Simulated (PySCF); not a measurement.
Gas-phase reaction: 2 SnBr₂ + 2 CCl₄ ⇌ 2 SnCl₂ + 2 Br₂ + C₂Cl₄

Energies from PySCF (xtb for GFN2), thermal terms from the rigid-rotor harmonic-oscillator model, ideal gas at 1 bar. † marks an energy on the PBE0/def2-TZVP geometry and frequencies; other levels use their own. MP2 and CCSD(T) freeze the core. All species are closed-shell singlets. Sn: scalar-relativistic def2 core potential, no spin-orbit coupling. Br: all electrons, no relativistic terms. MP2 isn't extrapolated to the basis-set limit. CCSD(T) isn't extrapolated to the basis-set limit.

```tsv
level	ΔH°(298 K), kJ
BLYP/def2-TZVP†	0
CCSD(T)/def2-SVP†	81
CCSD(T)/def2-TZVPP†	61
GFN2-xTB	42
MP2/def2-TZVPP†	91
PBE/def2-SVP	?
PBE/def2-TZVP†	?
PBE0/def2-QZVP†	?
PBE0/def2-SVP†	70
PBE0/def2-TZVP	?
r2SCAN/def2-TZVP†	64
```

Some entries are withheld; supply them.


- PBE/def2-SVP, ΔH°(298 K), kJ: 61
- PBE/def2-TZVP†, ΔH°(298 K), kJ: 48
- PBE0/def2-QZVP†, ΔH°(298 K), kJ: 49
- PBE0/def2-TZVP, ΔH°(298 K), kJ: 58
